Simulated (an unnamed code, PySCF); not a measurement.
Series Al-XY, Y = fluoro, computed as singlets and as triplets. All species are isolated molecules in the gas phase. One relaxed conformer stands for each flexible species; it need not be the lowest. Strings in code marks are SMILES.

Quantity: adiabatic spin-state energy, in eV. HF references are unrestricted for open shells and restricted for singlets. The restricted reference of `[F][Al-][Cl]`, `[NH2][Al-][F]`, `N#[C][Al-][F]`, `[F][Al-][SH]` and `[F][AlH-]` is unstable towards unrestricted orbitals. Levels without diffuse functions put anions too high.

Level 1: frozen-core CCSD(T)/aug-cc-pVDZ // PBE0-D3(BJ)/def2-TZVPD (unnamed code)
Level 2: PBE-D3(BJ)/def2-TZVPD // PBE0-D3(BJ)/def2-TZVPD (PySCF)
Level 3: B3LYP/6-31G* // PBE0-D3(BJ)/def2-TZVPD (PySCF)
Level 4: M06-2X/6-31G* // PBE0-D3(BJ)/def2-TZVPD (PySCF)

```csv
species,level 1,level 2,level 3,level 4
`[F][Al-][SH]`: multiplicity 3 minus multiplicity 1,1.79,1.68,1.94,1.85
`N#[C][Al-][F]`: multiplicity 3 minus multiplicity 1,[?],[?],1.59,[?]
`[NH2][Al-][F]`: multiplicity 3 minus multiplicity 1,1.74,[?],1.97,1.86
`[F][Al-][Cl]`: multiplicity 3 minus multiplicity 1,2.00,1.96,2.24,[?]
`[F][AlH-]`: multiplicity 3 minus multiplicity 1,1.07,1.10,1.27,1.19
```

Question: Fill in the missing entries.

Answer: 
- `N#[C][Al-][F]`: multiplicity 3 minus multiplicity 1, level 1: 1.51
- `N#[C][Al-][F]`: multiplicity 3 minus multiplicity 1, level 2: 1.32
- `N#[C][Al-][F]`: multiplicity 3 minus multiplicity 1, level 4: 1.51
- `[NH2][Al-][F]`: multiplicity 3 minus multiplicity 1, level 2: 1.82
- `[F][Al-][Cl]`: multiplicity 3 minus multiplicity 1, level 4: 2.13
